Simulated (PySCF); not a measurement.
Gas-phase reaction: 4 CH2CHF + C6H6 ⇌ 2 CHF2 + 4 C3H4 (allene)

Computed with PySCF and rigid-rotor harmonic-oscillator thermochemistry at 1 bar. † marks an energy on the PBE0/def2-TZVP geometry and frequencies; other levels use their own. Open shells (unrestricted): CHF2 (multiplicity 2); the rest are closed-shell singlets. B3LYP is the form with VWN-RPA correlation. CHF2: computed as isolated molecules; such fragments, hydroxides, amides, oligomers or adducts are transient or little studied in the gas.

PBE/def2-SVP gives ΔH°(298 K) = 737 kJ.

Q: What do PBE0/def2-TZVP, B3LYP/def2-TZVP†, PBE0/def2-SVP† give?

A: PBE0/def2-TZVP: 731 kJ; B3LYP/def2-TZVP†: 689 kJ; PBE0/def2-SVP†: 762 kJ. For scale, ΔH°(298 K) is 737 kJ at this level, 746 kJ at ωB97M-V/def2-TZVP†, and runs from 619 to 858 kJ over the 18 levels computed († marks an energy on the PBE0/def2-TZVP geometry).
